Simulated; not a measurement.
C3H12AlN, charge -1, doublet, at the geometry of the source list (a state made from the parent by changing its charge; the spin is typed, not shown lowest) (a gas-phase anion, which may not be bound at this level), with bond 15-14 at 1.8 times its length; the program with CASSCF(5,5)/STO-3G.

The program was given this input:
Input for the program:
```yaml
crystal:
  periodic: [false, false, false]
  atoms:
    - {symbol: Al, position_ang: [-0.23610000, 0.11270000, 0.19390000]}
    - {symbol: C, position_ang: [0.07230000, 2.07340000, -0.11480000]}
    - {symbol: H, position_ang: [0.88610000, 2.32510000, -0.80270000]}
    - {symbol: H, position_ang: [0.30250000, 2.59710000, 0.81840000]}
    - {symbol: H, position_ang: [-0.81690000, 2.56940000, -0.51580000]}
    - {symbol: C, position_ang: [0.42970000, -0.69240000, 1.90890000]}
    - {symbol: H, position_ang: [0.91610000, 0.04300000, 2.55900000]}
    - {symbol: H, position_ang: [1.14550000, -1.51470000, 1.79790000]}
    - {symbol: H, position_ang: [-0.39670000, -1.10230000, 2.49850000]}
    - {symbol: C, position_ang: [-1.80320000, -0.75890000, -0.70930000]}
    - {symbol: H, position_ang: [-2.58270000, -0.02880000, -0.95100000]}
    - {symbol: H, position_ang: [-2.28700000, -1.50110000, -0.06590000]}
    - {symbol: H, position_ang: [-1.58370000, -1.27780000, -1.64780000]}
    - {symbol: N, position_ang: [1.29800000, -0.62210000, -1.08410000]}
    - {symbol: H, position_ang: [1.45280000, -2.43578000, -0.92732000]}
    - {symbol: H, position_ang: [2.18600000, -0.19690000, -0.83720000]}
    - {symbol: H, position_ang: [1.08610000, -0.39630000, -2.05090000]}
basis:
  gaussian:
    orbitals: STO-3G
hamiltonian:
  xc: hf
total_charge: -1
correlation: {active_space: {window: {electrons: 5, orbitals: 5}}}
magnetization: {spin_polarized: false, initial_magnetization: 1}
```

What the program printed (banner, timings and long lists left out):

```
Functional definition: HF
537 factors; integrals over basis functions are off by at most 5.8e-5 eV
mean field evaluation 1: about -11201.7339 eV, gradient 1.8e1 eV
mean field evaluation 2: about -11201.9720 eV, gradient 1.8e1 eV
mean field evaluation 4: about -11204.7168 eV, gradient 1.7e0 eV
mean field evaluation 8: about -11204.7490 eV, gradient 2.5e-4 eV
mean field -11204.74902871 eV, -411.7669319536 hartree, gradient 2.9e-6 eV, S^2 0.750000; 0 other end points of the search recorded, 0 dependent functions left out
reference -11204.74902871 eV, -411.7669319536 hartree; 26, 25 occupied and 15, 16 virtual orbitals, 537 factors
state -11205.78836818 eV, -411.8051269746 hartree
2 active orbitals were swapped for others, from the solution at -11205.60412464 eV, -411.7983561493 hartree to that at -11205.78836818 eV, -411.8051269746 hartree; typed "places" are swapped only where nearly empty or full, and so, without "given_window_search", are "orbital_numbers", "shells" and a window whose orbitals a file names under [Active]
the orbitals are reached from a further start. From the first start the search ends at -11205.29929157 eV, -411.7871537405 hartree
Total energy: -11205.78836818 eV, -411.8051269746 hartree
```
